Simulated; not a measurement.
DFT, PBE, plane waves, the program's default PAW files: YCl, supercell, atoms displaced (from the phase in space group 166, mp-540884), 4 atoms. Basis and mesh were picked for this test and aren't claimed converged.

- cell: 9.63, 9.63, 9.63 Å; 22.5, 22.5, 22.5°
- distance to the nearest atom: 2.73 to 2.73 Å
- task: single point
- k mesh: 6×6×6
- hamiltonian.xc: pbe
- kind of files: paw
- scf.occupations.method: fermi_dirac
- scf.occupations.width: 0.05 eV
- scf.initial_density.chi_scale: 0.1
- output.forces: true
- binding of workers (--pin): off
- k-point pools (--kpoint-pools): 1
- memory maximum (--max-ram): 8GiB
- accuracy: medium (default)
- basis.precision: auto (default)
- basis.xc_grid: 2 (default)
- scf.eigensolver.kind: auto (default)
- scf.convergence.dr2_threshold: 1.14112e-07 (default)
- scf.lower_state_search: light (default)
- k-points after symmetry: 112
- bands at the start: 22
- electrons: 36
- plane waves at Γ: 2257
- cutoff (eV): 420
- FFT grid: 27×27×72
- symmetry operations: 1

One run each.

All on 4 threads. Base settings, kept where nothing else is said: scf.mixing.algorithm = auto (default), scf.mixing.preconditioner = auto (default), scf.algorithm = auto (default) (scf.mixing.beta, scf.mixing.ndim, scf.mixing.q_tf not set). The settings tried:…
- scf.mixing.algorithm = msr1
- scf.mixing.ndim = 16
- scf.mixing.algorithm = anderson, scf.mixing.ndim = 16
- scf.mixing.algorithm = broyden, scf.mixing.beta = 0.7
- scf.mixing.algorithm = anderson
- scf.mixing.preconditioner = none
- scf.mixing.algorithm = broyden
- scf.mixing.algorithm = broyden, scf.mixing.preconditioner = kerker, scf.mixing.q_tf = 1.5 1/Å
- scf.mixing.algorithm = broyden, scf.mixing.preconditioner = kerker
- scf.mixing.algorithm = broyden, scf.mixing.preconditioner = none
- scf.mixing.preconditioner = kerker_dos
- scf.mixing.preconditioner = local_kerker
- scf.mixing.algorithm = broyden, scf.mixing.beta = 0.1
- scf.mixing.ndim = 4
- scf.mixing.preconditioner = kerker
- the base settings
- scf.mixing.algorithm = anderson, scf.mixing.ndim = 4
- scf.mixing.preconditioner = ldos
- scf.mixing.preconditioner = resta
- scf.mixing.algorithm = broyden, scf.mixing.beta = 1
- scf.mixing.algorithm = broyden, scf.mixing.beta = 0.3
- scf.mixing.algorithm = anderson, scf.mixing.ndim = 1
- scf.algorithm = direct_min
- scf.mixing.algorithm = broyden, scf.mixing.preconditioner = kerker, scf.mixing.q_tf = 0.5 1/Å

### Question
Name the extremes by SCF iterations (all cycles of the run, searches included): fewest, most, and any that don't converge.

### Answer
Fewest SCF iterations (all cycles of the run, searches included), with those close behind: scf.algorithm = direct_min (10); scf.mixing.preconditioner = local_kerker (11); scf.mixing.algorithm = broyden, scf.mixing.preconditioner = kerker, scf.mixing.q_tf = 1.5 1/Å (12); scf.mixing.algorithm = broyden (13); scf.mixing.preconditioner = kerker (13); scf.mixing.algorithm = broyden, scf.mixing.beta = 0.7 (13); scf.mixing.algorithm = broyden, scf.mixing.beta = 1 (13). Most among those that reach the base run's result: scf.mixing.algorithm = anderson, scf.mixing.ndim = 1 (39). All converged.

| setting | SCF iterations (all cycles of the run, searches included) | applications of H to a band | end |
|---|---|---|---|
| scf.algorithm = direct_min | 10 | 274035 | converged |
| scf.mixing.preconditioner = local_kerker | 11 | 77287 | converged |
| scf.mixing.algorithm = broyden, scf.mixing.preconditioner = kerker, scf.mixing.q_tf = 1.5 1/Å | 12 | 70117 | converged |
| scf.mixing.algorithm = broyden | 13 | 80303 | converged |
| scf.mixing.preconditioner = kerker | 13 | 70756 | converged |
| scf.mixing.algorithm = broyden, scf.mixing.beta = 0.7 | 13 | 74454 | converged |
| scf.mixing.algorithm = broyden, scf.mixing.beta = 1 | 13 | 80303 | converged |
| the base settings | 14 | 76165 | converged |
| scf.mixing.algorithm = msr1 | 14 | 76165 | converged |
| scf.mixing.algorithm = anderson | 14 | 81732 | converged |
| scf.mixing.preconditioner = ldos | 14 | 76165 | converged |
| scf.mixing.algorithm = broyden, scf.mixing.preconditioner = kerker | 14 | 79639 | converged |
| scf.mixing.algorithm = anderson, scf.mixing.ndim = 16 | 14 | 90715 | converged |
| scf.mixing.ndim = 16 | 14 | 78144 | converged |
| scf.mixing.algorithm = broyden, scf.mixing.preconditioner = none | 15 | 144424 | converged |
| scf.mixing.ndim = 4 | 15 | 80376 | converged |
| scf.mixing.algorithm = broyden, scf.mixing.preconditioner = kerker, scf.mixing.q_tf = 0.5 1/Å | 15 | 127266 | converged |
| scf.mixing.preconditioner = none | 16 | 149471 | converged |
| scf.mixing.preconditioner = kerker_dos | 16 | 91408 | converged |
| scf.mixing.preconditioner = resta | 16 | 149471 | converged |
| scf.mixing.algorithm = broyden, scf.mixing.beta = 0.3 | 16 | 89414 | converged |
| scf.mixing.algorithm = anderson, scf.mixing.ndim = 4 | 16 | 94575 | converged |
| scf.mixing.algorithm = broyden, scf.mixing.beta = 0.1 | 29 | 131743 | converged |
| scf.mixing.algorithm = anderson, scf.mixing.ndim = 1 | 39 | 501270 | converged |

An iteration's cost differs between solvers, so these counts don't give the time.

Keys are those of the program.
